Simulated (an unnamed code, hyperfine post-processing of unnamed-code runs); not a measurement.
# A contact shift by hand: 31P in Li2CoP4O12

A spin-polarised calculation (DFT, r2SCAN, plane-wave PAW, default files (PAW set soft_2), collinear spin, scalar-relativistic; the unnamed code) with all Co moments parallel (S = 1.5 each) puts a spin density ρ↑ − ρ↓ of 0.03978 e/Å³, counted along the moments, at one P nucleus (1 Co through links of 129° (1)). Take g = 2, spin-only moments and Θ = 0 K (a pure Curie law); γ/2π of 31P is 17.2515 MHz/T.

**Task.** Find the contact field, the hyperfine constant and the contact shift at 298 K and 250 K, supposing that the crystal is a paramagnet with these local moments at both.

1. A spin density ρ_s carries a moment density μB ρ_s, and the contact field is B_c = (2μ₀/3) μB ρ_s. For 1 e/Å³ that is 7.769 T, so B_c = 0.3091 T.

2. With H = A S·I summed over the ions, A = γB_c/(2πS) = 17.2515 × 0.3091 / 1.5 = 3.55 MHz.

3. In a field B0 the paramagnet reaches only a fraction of saturation, M/M_sat = g μB (S + 1) B0 / [3 k_B (T − Θ)]. At 298 K this is 3.7568e-03 per tesla, or 2.65 % at 7.05 T.

4. The shift is that fraction of B_c over B0, so B0 drops out: δ = 0.3091 × 3.7568e-03 × 10⁶ = 1160 ppm at 298 K.

5. At 250 K it scales by (298 − Θ)/(250 − Θ) = 1.192, to 1380 ppm.

6. The sign says that the spin at the nucleus is parallel to the Co moments, as where half-filled orbitals delocalise onto the site. Over this level and the 2 others of the session's ladder with the same moment and an open gap (any hybrids aside), the field runs from 0.259 to 0.309 T. Orbital and pseudocontact parts are not included.

Wall times in the study that this comes from, which may hold more runs than are used here (unnamed code, Li2CoP4O12, 19 atoms), all on 8 threads of Arm Neoverse V2, shared host:

| run | level | k-mesh | cutoff | wall time |
| --- | --- | --- | --- | --- |
| relaxation of atoms and fields at the nuclei | r2SCAN, spin-polarised | 5×4×3 | 500 eV | 3.7 min |
| SCF and fields at the nuclei | r2SCAN, spin-polarised | 5×4×4 | 500 eV | 90 s |
| SCF and fields at the nuclei | LDA+U, spin-polarised | 5×4×4 | 420 eV | 2.3 min |
| SCF and fields at the nuclei | PBEsol+U, spin-polarised | 5×4×4 | 420 eV | 35 s |
| SCF and fields at the nuclei (altered settings) | r2SCAN+D4, spin-polarised | 5×4×4 | 500 eV | 2.4 min |

[Hosts, paths, dates, database ids (printed as entryN), source tags and the programs' standing remarks are cut or masked in the printed files.]
